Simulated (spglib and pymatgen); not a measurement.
## Cs$_{2}$VHO$_{4}$ in Cmc2₁

Space group Cmc2₁ (No. 36); a = 5.496 Å, b = 12.807 Å, c = 9.048 Å, α = β = γ = 90.00°

| atom | site | symmetry | x | y | z |
|---|---|---|---|---|---|
| Cs | 4a | m.. | 0.0000 | 0.6158 | 0.4490 |
| Cs | 4a | m.. | 0.0000 | 0.0596 | 0.1042 |
| V | 4a | m.. | 0.0000 | 0.3040 | 0.3772 |
| H | 4a | m.. | 0.0000 | 0.1695 | 0.7782 |
| O | 4a | m.. | 0.0000 | 0.6289 | 0.0412 |
| O | 8b | 1 | 0.2760 | 0.3352 | 0.2806 |
| O | 4a | m.. | 0.0000 | 0.1722 | 0.4099 |

The cell is strained by +3 % along [110]; perpendicular directions and fractional coordinates are kept.

Question: What space group results, and how do the sites split?

Answer: Monoclinic, point group 2 (order 2, from 4), Pearson symbol mP16. (No energy is implied.) Sites in one of the equivalent settings:

Space group P2₁ (No. 4); a = 5.522 Å, b = 9.048 Å, c = 7.068 Å, α = γ = 90.00°, β = 111.76°

```csv
atom,site,symmetry,x,y,z
Cs,2a,1,0.3842,0.0510,0.7684
Cs,2a,1,0.0596,0.8958,0.1193
V,2a,1,0.6960,0.1228,0.3920
H,2a,1,0.1695,0.2217,0.3389
O,2a,1,0.3711,0.4588,0.7422
O,2a,1,0.0592,0.7194,0.6704
O,2a,1,0.3888,0.2194,0.3296
O,2a,1,0.1722,0.5901,0.3444
```

Structure: Materials Project mp-1096946, relaxed with DFT. (spglib and pymatgen; tolerance 0.01 Å.)
